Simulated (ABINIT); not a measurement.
# Several settings converged on Ta (Im-3m, 1 atom in the cell)

```
CELL_PARAMETERS angstrom
     -1.65825     1.65825     1.65825
      1.65825    -1.65825     1.65825
      1.65825     1.65825    -1.65825
ATOMIC_POSITIONS crystal
  Ta 0.00000 0.00000 0.00000
```

Base method: PBE, norm-conserving pseudopotentials (PseudoDojo nc-sr-05 PBE standard) (plane waves; ABINIT 10.0.3).

Base settings: pseudos = [Ta.upf]; ecut = 29 Ha; occopt = 7; tsmear = 0.00367493 Ha; ngkpt = 10 10 10; nshiftk = 1; shiftk = 0 0 0; potentials = PseudoDojo nc-sr-05 PBE standard; nband = 12; kptopt = 1.

The count of work is k-points × plane waves × bands × iterations; it is no time. 

**The k-point mesh at a smearing width of 0.02 eV**

In this ladder: tsmear = 0.00073499 Ha.

| ngkpt | free energy less the last step's (meV/atom) | pressure (GPa) | count of work / last |
|---|---|---|---|
| 5 5 5 | 73.32 | 3.91 | 0.021 |
| 6 6 6 | 83.81 | 3.46 | 0.033 |
| 7 7 7 | -27.60 | 0.93 | 0.035 |
| 9 9 9 | 23.60 | 1.04 | 0.072 |
| 10 10 10 | 0.28 | 2.10 | 0.084 |
| 13 13 13 | 1.12 | 1.25 | 0.17 |
| 15 15 15 | 2.77 | -0.11 | 0.25 |
| 22 22 22 | 2.06 | 0.49 | 0.68 |
| 27 27 27 | 0.00 | 0.36 | 1.0 |

State of the free energy at the end of the ladder: still drifting one way, by 2.8 meV/atom over the last two steps, so the last step is no safe reference.

Coarsest ngkpt that holds the pressure within 1 GPa of the last step, with all finer ones: 13 13 13, at 0.17 of the last step's count of work; the step before is off by 1.7 GPa.

**The width of Fermi-Dirac smearing**

In this ladder: occopt = 3; ngkpt = 16 16 16.

Narrow widths need finer meshes than wide ones, so the last steps can hold mesh noise.

```csv
tsmear,free energy less the last step's (meV/atom)
0.0367493 Ha,-1627.10
0.0183747 Ha,-459.39
0.0110248 Ha,-180.45
0.00734986 Ha,-82.72
0.00367493 Ha,-18.04
0.00183747 Ha,0.00
```

Widest tsmear that holds the free energy within 5 meV/atom: not settled: the last two steps still differ by 18 meV/atom, over half the tolerance, so the ladder does not show it.

On the base run: the starting cell has typed, rounded lattice constants, without a prior relaxation at this level. Its lattice was rescaled by up to half a per cent. Spin polarisation is off.
